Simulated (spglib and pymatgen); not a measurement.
Simulated powder pattern, Cu Kα, λ = 1.54184 Å (kinematic, ideal powder, no thermal factors, no anomalous dispersion; the 14 strongest lines at most, above 1 %, up to 2θ = 90°):

```json
[
 {"2θ (°)": "14.93", "I/Imax (%)": "9.8"},
 {"2θ (°)": "26.00", "I/Imax (%)": "25"},
 {"2θ (°)": "30.11", "I/Imax (%)": "12"},
 {"2θ (°)": "37.10", "I/Imax (%)": "100"},
 {"2θ (°)": "40.20", "I/Imax (%)": "41"},
 {"2θ (°)": "43.10", "I/Imax (%)": "71"},
 {"2θ (°)": "45.86", "I/Imax (%)": "6.4"},
 {"2θ (°)": "51.03", "I/Imax (%)": "19"},
 {"2θ (°)": "62.60", "I/Imax (%)": "41"},
 {"2θ (°)": "68.96", "I/Imax (%)": "11"},
 {"2θ (°)": "75.06", "I/Imax (%)": "31"},
 {"2θ (°)": "77.05", "I/Imax (%)": "12"},
 {"2θ (°)": "79.03", "I/Imax (%)": "12"},
 {"2θ (°)": "84.89", "I/Imax (%)": "11"}
]
```

Question: To which candidate does the pattern belong?
(A) Ho4Ge6Ir7, Im-3m (No. 229), a = b = c = 8.3943 Å, α = β = γ = 90.00°
(B) Ho4CdIr, F-43m (No. 216), a = b = c = 13.4865 Å, α = β = γ = 90.00°
(C) Nd2Ge5Ir3, Ibam (No. 72), a = 10.3217 Å, b = 11.9979 Å, c = 6.1060 Å, α = β = γ = 90.00°
(D) Ho5Ge3C, P6₃/mcm (No. 193), a = b = 8.4097 Å, c = 6.4330 Å, α = β = 90.00°, γ = 120.00°

Answer: A, Ho4Ge6Ir7, Im-3m (No. 229), a = b = c = 8.3943 Å, α = β = γ = 90.00°

Other candidates: Ho4CdIr, DFT-relaxed, Materials Project mp-1212283; Ho5Ge3C, DFT-relaxed, Materials Project mp-1105990; Nd2Ge5Ir3, DFT-relaxed, Materials Project mp-1106400.

The structure is the DFT-relaxed one (GGA, GGA+U or r2SCAN) of Materials Project entry mp-1189529. Analysis: spglib and pymatgen, 0.01 Å.
